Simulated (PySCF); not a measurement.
C₂H₃BO₃, SMILES O=C1COB1O.

Geometry optimised at TPSSh-D3(BJ)/def2-SVP. The structure was generated by enumeration, and PubChem lists no compound with its InChIKey, so it may never have been made. The values are those of a single conformer.

Two levels are set side by side: PBE/def2-TZVP (PySCF) and M06-2X/def2-TZVP (PySCF). Same geometry, gas phase. Differences are taken from unrounded values.

```
quantity                       PBE
---------------------------  -----
orbital gap (eV)              2.67
highest occupied level (eV)  -5.74
lowest empty level (eV)      -3.08
dipole moment (D)             0.39
mean polarisability (bohr³)   45.4
```

Q: These are the PBE values. What does M06-2X give? (An estimate is asked for; the answer gives what the named calculation found.)

A: 
```csv
quantity,M06-2X,PBE minus M06-2X
orbital gap (eV),7.75,-5.08
highest occupied level (eV),-8.74,2.99
lowest empty level (eV),-0.99,-2.09
dipole moment (D),0.30,0.09
mean polarisability (bohr³),42.7,2.8
```

PBE's occupied levels lie high since its potential decays too fast outside the molecule; exact exchange lowers them and widens the gap. PBE's more diffuse valence density responds more strongly to a field. Differences between two approximate levels are no errors against the true value.

Rough cost on one machine, each run with all the roots and properties that it gave: M06-2X against PBE about 4 times.
